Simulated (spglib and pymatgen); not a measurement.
Space group P4/nmm, origin choice 1 (No. 129); a = 4.4035 Å, b = 4.4035 Å, c = 11.0668 Å, α = 90.00°, β = 90.00°, γ = 90.00°

```tsv
atom	site	symmetry	x	y	z
La	2c	4mm	0.0000	0.5000	0.2630
Ag	2a	-4m2	0.0000	0.0000	0.0000
Sb	2c	4mm	0.5000	0.0000	0.1667
Sb	2b	-4m2	0.5000	0.5000	0.5000
```

Question: List the spots of the zero-order Laue zone for the beam along [210].

Answer: one of each Friedel pair, out to 0.72 1/Å (kinematic intensities, thin crystal, no double diffraction; above 0.5 % of the strongest):

```csv
hkl,g (1/Å),d (Å),I (%)
001,0.090,11.067,1.2
003,0.271,3.689,18
004,0.361,2.767,100
1 -2 1,0.516,1.939,0.7
1 -2 -1,0.516,1.939,0.7
1 -2 2,0.539,1.855,8.9
1 -2 -2,0.539,1.855,8.9
006,0.542,1.844,29
1 -2 3,0.576,1.737,8.7
1 -2 -3,0.576,1.737,8.7
1 -2 4,0.623,1.604,9.1
1 -2 -4,0.623,1.604,9.1
007,0.633,1.581,6.6
1 -2 5,0.680,1.471,18
1 -2 -5,0.680,1.471,18
008,0.723,1.383,24
```

Coordinates from mp-20271 of the Materials Project (computed, not measured). Worked out with spglib and pymatgen to 0.01 Å.
